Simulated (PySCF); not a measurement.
C₂Br₂ClF, SMILES FC(Cl)=C(Br)Br. Atoms are numbered in the order given.

```xyz
6

F     -2.3985    -0.2676     0.0000
C     -1.1579    -0.7455     0.0000
Cl    -1.0800    -2.4615     0.0000
C     -0.0787     0.0780     0.0000
Br    -0.3324     1.9462     0.0000
Br     1.6857    -0.5674     0.0000
```

The structure is a stationary point at PBE-D3(BJ)/def2-SVP. The structure was generated by enumeration, and PubChem lists no compound with its InChIKey, so it may never have been made.

Level of theory: PBE/def2-TZVP run with PySCF.

ESP charges are fitted to the potential on shells at 1.4 to 2.0 van der Waals radii. Atomic charges (e):

| atom | Mulliken | meta-Löwdin | ESP fit |
|---|---|---|---|
| F1 | -0.10 | -0.20 | (withheld) |
| C2 | 0.20 | 0.22 | 0.27 |
| Cl3 | -0.02 | 0.03 | (withheld) |
| C4 | -0.09 | -0.16 | -0.26 |
| Br5 | 0.00 | 0.05 | (withheld) |
| Br6 | 0.01 | 0.06 | (withheld) |

Task: Some entries are withheld; supply them. (The exact figures need the calculation; the answer reports its results.)

Result: 
- F1, ESP fit: -0.11
- Cl3, ESP fit: -0.02
- Br5, ESP fit: 0.07
- Br6, ESP fit: 0.05

Computed Mayer and Wiberg (Löwdin basis) orders of the bonds:
```json
[
 {"bond": "F1–C2", "Mayer": "1.16", "Wiberg": "1.81"},
 {"bond": "C2–Cl3", "Mayer": "1.24", "Wiberg": "1.78"},
 {"bond": "C2–C4", "Mayer": "1.65", "Wiberg": "1.94"},
 {"bond": "C4–Br5", "Mayer": "1.13", "Wiberg": "1.65"},
 {"bond": "C4–Br6", "Mayer": "1.13", "Wiberg": "1.67"}
]
```
